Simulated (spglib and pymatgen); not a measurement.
```cif
data_BPd3Yb
_chemical_formula_sum 'Yb1 B1 Pd3'
_space_group_name_H-M_alt 'Pm-3m'
_space_group_IT_number 221
_space_group_name_Hall '-P 4 2 3'
_cell_length_a 4.28195
_cell_length_b 4.28195
_cell_length_c 4.28195
_cell_angle_alpha 90.000
_cell_angle_beta 90.000
_cell_angle_gamma 90.000
loop_
_atom_site_label
_atom_site_type_symbol
_atom_site_symmetry_multiplicity
_atom_site_Wyckoff_symbol
_atom_site_fract_x
_atom_site_fract_y
_atom_site_fract_z
_atom_site_occupancy
Yb1 Yb 1 a 0.00000 0.00000 0.00000 1
B1 B 1 b 0.50000 0.50000 0.50000 1
Pd1 Pd 3 c 0.00000 0.50000 0.50000 1
```

Problem. Do the factor-group analysis of the Γ-point phonons.

Solution. Point group m-3m, 5 atoms in the primitive cell, 15 modes. Γ = 4T1u + T2u. Acoustic: T1u. IR active: 3T1u. Raman active: none. Silent: T2u. (Labels as in phonopy's character tables, standard setting.)

Structure: Materials Project mp-10135, relaxed with DFT. By spglib and pymatgen, symprec 0.01 Å.
